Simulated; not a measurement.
Input for the program: R-wB97M-V/def2-TZVPP on C2H6BBr (SMILES CCBBr), a point of a torsion scan.

Input for the program:
```yaml
crystal:
  periodic: [false, false, false]
  atoms:
    - {symbol: C, position_ang: [-0.87499760, 0.75211552, -0.09765029]}
    - {symbol: C, position_ang: [-0.20956682, -0.63234291, -0.19060863]}
    - {symbol: B, position_ang: [1.31905535, -0.58691010, 0.19509024]}
    - {symbol: Br, position_ang: [2.63330671, -1.09998886, -1.01929429]}
    - {symbol: H, position_ang: [-0.76174971, 1.16664248, 0.90166291]}
    - {symbol: H, position_ang: [-1.93620430, 0.67841596, -0.32337373]}
    - {symbol: H, position_ang: [-0.42235084, 1.44171298, -0.80714631]}
    - {symbol: H, position_ang: [-0.38360687, -1.03042030, -1.19411373]}
    - {symbol: H, position_ang: [-0.73782013, -1.29496643, 0.50425172]}
    - {symbol: H, position_ang: [1.66852862, -0.20364810, 1.24715640]}
basis:
  gaussian:
    orbitals: def2-TZVPP
hamiltonian:
  xc: {name: wB97M-V}
scf: {lower_state_search: off}
```

The head of its log:

```
WARN dft: RAYON_NUM_THREADS=1 ignored (pool sized by the plan → 1); use --threads N
Functional definition: wB97M-V
these checks for a lower state are left out or cut short: stability, starts, cluster_reference, orbital_swaps, neighbouring_geometries, increment
integrals: 0.19 GiB planned
1291 factors; their error is unknown
integrals: 0.23 GiB planned
301 factors; integrals over basis functions are off by at most 2.2e-5 eV
mean field: 1.65 GiB planned
mean field evaluation 1: about -72886.4404 eV, gradient 4.2e1 eV
mean field evaluation 2: about -72888.0218 eV, gradient 3.3e1 eV
```

Problem. Predict the final total energy.

Solution. -2678.6852 hartree.
